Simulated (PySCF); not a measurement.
Gas-phase reaction: 4 AlCH₃ ⇌ 4 Al + H₂ + 2 C₂H₅

Method: PySCF energies plus ideal-gas RRHO corrections (1 bar). S°(298 K) at PBE0/def2-TZVP differs from the NASA 1993 table for C₂H₅ (+9 J/mol/K); whether the harmonic model or the table's entry is off was not settled. † marks an energy on the PBE0/def2-TZVP geometry and frequencies. MP2 freezes the core. Open shells (unrestricted): Al (multiplicity 2, electronic degeneracy 6), C₂H₅ (multiplicity 2); the rest are closed-shell singlets. Spin-orbit splitting is ignored; it lowers the true energy and changes the entropy of Al. AlCH₃: computed as isolated molecules; such fragments, hydroxides, amides, oligomers or adducts are transient or little studied in the gas. MP2 isn't extrapolated to the basis-set limit; its ΔH°(298 K) is 807.6 kJ in def2-SVP and 853.3 kJ in def2-TZVPP. The harmonic model lacks anharmonicity and excited electronic states, which grow with temperature; levels with a mode under 35 cm⁻¹ are left out. Internal rotation in C₂H₅ is treated as a harmonic vibration of one conformer, which makes the entropy rough.

ΔH° and ΔS° at 298 K: HF/def2-TZVP† 524 kJ, 342 J/K; MP2/def2-SVP† 808 kJ, 342 J/K; MP2/def2-TZVPP† 853 kJ, 342 J/K.

Problem. With the heat capacities included, give log10 K (1 bar) at 500, 800, 1000, 1400, 1600 K from HF/def2-TZVP†, MP2/def2-SVP†, MP2/def2-TZVPP†.

Solution. 
| T (K) | HF/def2-TZVP† | MP2/def2-SVP† | MP2/def2-TZVPP† |
|---|---|---|---|
| 500 | -36.8 | -66.4 | -71.2 |
| 800 | -16.1 | -34.6 | -37.6 |
| 1000 | -9.2 | -24.0 | -26.4 |
| 1400 | -1.2 | -11.8 | -13.5 |
| 1600 | 1.2 | -8.0 | -9.5 |
